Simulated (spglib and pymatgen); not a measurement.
Simulated powder pattern, Cu Kα1, λ = 1.54056 Å (kinematic, ideal powder, no thermal factors, no anomalous dispersion; the 14 strongest lines at most, above 1 %, up to 2θ = 90°):

```tsv
2θ (°)	I/Imax (%)
25.21	20
27.33	100
29.62	26
30.86	30
32.05	41
35.95	33
40.26	46
45.09	29
47.45	18
48.09	14
50.15	14
52.76	14
57.69	13
77.83	12
```

### Question
Which structure gives this pattern?
(A) Tl3SiF7, Cmc2₁ (No. 36), a = 7.7814 Å, b = 13.5276 Å, c = 6.8650 Å, α = β = γ = 90.00°
(B) Rb3SiF7, P4/mbm (No. 127), a = b = 7.8929 Å, c = 5.7895 Å, α = β = γ = 90.00°
(C) K3SiF7, P4/mbm (No. 127), a = b = 7.6098 Å, c = 5.5061 Å, α = β = γ = 90.00°
(D) Rb3TiF7, P4/mbm (No. 127), a = b = 8.0601 Å, c = 5.9362 Å, α = β = γ = 90.00°

### Answer
B, Rb3SiF7, P4/mbm (No. 127), a = b = 7.8929 Å, c = 5.7895 Å, α = β = γ = 90.00°

Other candidates: Rb3TiF7, DFT-relaxed, Materials Project mp-12245; Tl3SiF7, DFT-relaxed, Materials Project mp-1133284; K3SiF7, DFT-relaxed, Materials Project mp-13859.

Structure: Materials Project mp-12243, relaxed with DFT. (spglib and pymatgen; tolerance 0.01 Å.)
